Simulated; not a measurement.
Step by step: reaction energy

Subject: the reaction energy. Reaction: TiC (rock salt) → Ti (hcp) + C (atom). Negative: the products are lower in energy.

TiC (rock salt, Fm-3m), 2 atoms in the cell; spin state with PBE: run without spin. Conventional cell: a = 4.3328 Å, b = 4.3328 Å, c = 4.3328 Å, α = 90.00°, β = 90.00°, γ = 90.00°.

An isolated C atom (triplet) in a box of 11 × 11 × 12 Å.

Setting: static, neutral cells (PAW) whose structures rest at the PBE level. The program runs with its default PAW set. A dispersion term (D3(BJ), or D4 for r2SCAN) was computed beside these levels and is taken off wherever the name lacks it.

Total energies of the cells in eV, at zero smearing width. They compare only within one column; the weights balance every element.

```tsv
cell	atoms	weight	PBE
Ti (hcp)	2	+1	-4999.33129
TiC (rock salt)	2	−2	-2752.27176
C (atom)	1	+2	-243.08132
```

PBE: (-4999.33129) − 2 × (-2752.27176) + 2 × (-243.08132) = 19.050 eV; dividing by 2 gives 9.52 eV.

What follows from the PBE value: Per mole of the reaction as written, 9.525 eV × 96.485 = 919.0 kJ.
